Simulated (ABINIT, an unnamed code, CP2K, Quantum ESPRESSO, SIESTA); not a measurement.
# One structure in several programs: InP (P1, 2 atoms in the cell)

Self-consistent single point.

```
CELL_PARAMETERS angstrom
      0.00000     2.95198     2.95198
      2.95198     0.00000     2.95198
      2.95198     2.95198     0.00000
ATOMIC_POSITIONS crystal
  In 0.99855 0.99934 0.99960
  P  0.25145 0.25066 0.25040
```

Shared settings, as the unnamed code writes them: kpoints.mp_grid.grid = 8 8 8; scf.occupations.method = fermi_dirac; scf.occupations.width = 0.05 eV. Potentials and cutoffs stand in the table.

| code | model | pressure (GPa) | largest force (eV/Å) | gap on the mesh (eV) | cutoff |
|---|---|---|---|---|---|
| Quantum ESPRESSO | LDA (PZ), GBRV 1.5 ultrasoft (LDA) pseudopotentials | -3.20 | 0.127 | 0.303 | 40 Ry |
| SIESTA | LDA PW92, numerical atomic orbitals DZP, PseudoDojo LDA standard norm-conserving potentials (rewritten from UPF to PSML) | -3.07 | 0.131 | 0.521 | grid 300 Ry |
| unnamed code | LDA (PW92), default PAW files made with PBE | -2.60 | 0.128 | 0.325 | 420 eV |
| CP2K | LDA (Pade form), GPW, DZVP-MOLOPT-SR-GTH basis, GTH-PADE potentials (GTH_POTENTIALS) | -2.13 | 0.133 | 0.295 | grid 500 Ry |
| ABINIT | LDA (PW92), PAW (JTH v2.0 LDA PAW) | -2.73 | 0.131 | 0.308 | 21 Ha |

Gaps are read on the mesh.

The spread over the programs that give each value: pressure within 1.07 GPa; largest force within 0.006 eV/Å; gap on the mesh within 0.226 eV.

SIESTA and CP2K use small atom-centred bases, whose incompleteness enters pressures, forces and empty levels differently from a plane-wave cutoff. The unnamed code's pressure is given at a fixed set of plane waves, as the other plane-wave codes print theirs; with its correction for the finite basis it is -2.56 GPa. The same LDA comes in different parametrisations, which differ slightly. In the gap, SIESTA (by 0.213) lies more than 0.12 eV from the median of the plane-wave programs.

The starting cell comes from a database of computed structures (which also holds hypothetical and non-ambient phases and stackings), without a prior relaxation at this level. Its atoms were displaced at random from the sites of space group no. 216.

Left out of this page: GPAW (unsound by tests on forces, stress, charge or solver warnings).

Keys are those of the unnamed code.
